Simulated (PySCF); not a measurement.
Vertical excitations of a molecule FH₅O₂Si₂ from TDA-B3LYP/def2-SVPD in PySCF, as energy in eV (oscillator strength): 7.44 (0.002), 7.61 (0.004), 8.18 (0.031), 8.29 (0.023), 8.45 (0.077), 8.49 (0.009), 8.63 (0.050), 8.85 (0.003), 8.97 (0.022), 9.06 (0.008). Lowest triplet (TDA): 7.09 eV. The structure is a stationary point at B3LYP-D3(BJ)/def2-SVP. The values are those of a single conformer.

Which structure fits?
A) O[Si](O)(F)[SiH3]
B) O[SiH](O)[SiH2]F
C) O[Si@@H](F)O[SiH3]
D) O[SiH2]O[SiH2]F

C, O[Si@@H](F)O[SiH3]
